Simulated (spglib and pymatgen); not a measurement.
MgNiGe: a form to analyse

Data:

```yaml
crystal:
  lattice:
    - [6.47975, 0.00000, 0.00000]
    - [0.00000, 4.10650, 0.00000]
    - [0.00000, 0.00000, 6.93888]
  atoms:
    - { symbol: Mg, position: [0.00237, 0.25000, 0.31228] }
    - { symbol: Mg, position: [0.99763, 0.75000, 0.68772] }
    - { symbol: Mg, position: [0.49763, 0.75000, 0.81228] }
    - { symbol: Mg, position: [0.50237, 0.25000, 0.18772] }
    - { symbol: Ni, position: [0.34585, 0.25000, 0.55438] }
    - { symbol: Ni, position: [0.65415, 0.75000, 0.44562] }
    - { symbol: Ni, position: [0.15415, 0.75000, 0.05438] }
    - { symbol: Ni, position: [0.84585, 0.25000, 0.94562] }
    - { symbol: Ge, position: [0.21029, 0.25000, 0.88166] }
    - { symbol: Ge, position: [0.78971, 0.75000, 0.11834] }
    - { symbol: Ge, position: [0.28971, 0.75000, 0.38166] }
    - { symbol: Ge, position: [0.71029, 0.25000, 0.61834] }
```

Task: What is the symmetry of this crystal? Give space group, standard cell and sites.

Result: Orthorhombic, point group mmm, Pearson symbol oP12; the primitive cell holds 12 atoms. Sites, in one of the equivalent choices of origin:

Space group Pnma (No. 62); a = 6.480 Å, b = 4.106 Å, c = 6.939 Å, α = 90.00°, β = 90.00°, γ = 90.00°

```tsv
atom	site	symmetry	x	y	z
Mg	4c	.m.	0.0024	0.2500	0.3123
Ni	4c	.m.	0.1542	0.7500	0.0544
Ge	4c	.m.	0.2103	0.2500	0.8817
```

Structure: Materials Project mp-1102387, relaxed with DFT. (spglib and pymatgen; tolerance 0.01 Å.)
